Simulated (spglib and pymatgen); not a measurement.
```cif
data_Ca14N4Tl6
_chemical_formula_sum 'Ca14 Tl6 N4'
_space_group_name_H-M_alt 'Cmmm'
_space_group_IT_number 65
_space_group_name_Hall '-C 2 2'
_cell_length_a 4.93107
_cell_length_b 24.72094
_cell_length_c 4.84781
_cell_angle_alpha 90.000
_cell_angle_beta 90.000
_cell_angle_gamma 90.000
loop_
_atom_site_label
_atom_site_type_symbol
_atom_site_symmetry_multiplicity
_atom_site_Wyckoff_symbol
_atom_site_fract_x
_atom_site_fract_y
_atom_site_fract_z
_atom_site_occupancy
Ca1 Ca 4 i 0.00000 0.40004 0.00000 1
Ca2 Ca 4 i 0.00000 0.19672 0.00000 1
Ca3 Ca 2 a 0.00000 0.00000 0.00000 1
Ca4 Ca 4 j 0.50000 0.40161 0.50000 1
Tl1 Tl 2 c 0.00000 0.50000 0.50000 1
Tl2 Tl 4 j 0.50000 0.20652 0.50000 1
N1 N 4 i 0.00000 0.10243 0.00000 1
```

Question: Do the factor-group analysis of the Γ-point phonons.

Answer: Point group mmm, 12 atoms in the primitive cell, 36 modes. Γ = 5Ag + 5B1g + 5B3g + 7B1u + 7B2u + 7B3u. Acoustic: B1u + B2u + B3u. IR active: 6B1u + 6B2u + 6B3u. Raman active: 5Ag + 5B1g + 5B3g. Silent: none. (Labels as in phonopy's character tables, standard setting.)

Question: State what symmetry allows for the dielectric, piezoelectric and elastic tensors.

Answer: 
| Item | Result |
|---|---|
| Point group | mmm |
| Centre of inversion | yes |
| Chiral (Sohncke) group | no |
| Spontaneous polarisation | forbidden |
| Dielectric tensor | 3 independent; non-zero ε11, ε22, ε33 |
| Piezoelectric tensor | all zero |
| Elastic tensor | 9 independent; non-zero C11, C12, C13, C22, C23, C33, C44, C55, C66 |

(Cartesian frame: a along x, b in the xy plane; Voigt indices.)

Structure: Materials Project mp-30961, relaxed with DFT. (spglib and pymatgen; tolerance 0.01 Å.)
